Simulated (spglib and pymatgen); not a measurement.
The cell below is in an arbitrary setting: basis, origin, orientation and order of atoms are not standard.

```
CELL_PARAMETERS angstrom
      4.30870    -4.30870     3.49110
     -4.30870    -4.30870     3.49110
      8.61741    -8.61741     0.00000
ATOMIC_POSITIONS crystal
  Ge 0.55249 0.46489 0.55757
  Mn 0.55249 0.46489 0.05757
  Te 0.02609 0.46489 0.49072
  Te 0.02609 0.46489 0.15082
  Te 0.73899 0.80479 0.96432
  Te 0.41879 0.12499 0.62442
  Tl 0.05249 0.96489 0.55757
  Tl 0.05249 0.96489 0.05757
```

Task: Find the space group, the conventional cell and the occupied Wyckoff positions.

Result: Tetragonal, point group -42m, Pearson symbol tI16; the primitive cell holds 8 atoms. Sites, in one of the equivalent choices of origin:

Space group I-42m (No. 121); a = b = 8.6174 Å, c = 6.9822 Å, α = β = γ = 90.00°

| atom | site | symmetry | x | y | z |
|---|---|---|---|---|---|
| Mn | 2b | -42m | 0.0000 | 0.0000 | 0.5000 |
| Tl | 4c | 222. | 0.0000 | 0.5000 | 0.0000 |
| Ge | 2a | -42m | 0.0000 | 0.0000 | 0.0000 |
| Te | 8i | ..m | 0.3300 | 0.3300 | 0.2632 |

The structure is the DFT-relaxed one (GGA, GGA+U or r2SCAN) of Materials Project entry mp-638590. (spglib and pymatgen; tolerance 0.01 Å.)
